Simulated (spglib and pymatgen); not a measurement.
**TlCuHSeO5: one structure**

```
CELL_PARAMETERS angstrom
      4.66586     0.00000     0.00000
      0.00000     6.10821     0.00000
     -1.20284     0.00000     9.28491
ATOMIC_POSITIONS crystal
  Tl 0.09210 0.25000 0.38540
  Tl 0.90790 0.75000 0.61460
  Cu 0.00000 0.50000 0.00000
  Cu 0.00000 0.00000 0.00000
  H  0.39630 0.25000 0.11090
  H  0.60370 0.75000 0.88910
  Se 0.48720 0.25000 0.76730
  Se 0.51280 0.75000 0.23270
  O  0.18400 0.25000 0.10100
  O  0.81600 0.75000 0.89900
  O  0.29780 0.47920 0.78160
  O  0.70220 0.52080 0.21840
  O  0.70220 0.97920 0.21840
  O  0.29780 0.02080 0.78160
  O  0.65110 0.25000 0.61950
  O  0.34890 0.75000 0.38050
  O  0.74960 0.25000 0.92220
  O  0.25040 0.75000 0.07780
```

Compute the reciprocal basis b1, b2, b3 (a_i·b_j = 2π δ_ij).

rows in 1/Å:
```
1.3466  0.0000  0.1745
0.0000  1.0286  0.0000
0.0000  0.0000  0.6767
```

Zone volume 0.9374 Å⁻³.

Reduce the Γ-centred 7×6×4 Monkhorst–Pack mesh by symmetry and time reversal: how many points are left?

60 of 168.

Structure: Materials Project mp-696931, relaxed with DFT. (spglib and pymatgen; tolerance 0.01 Å.)
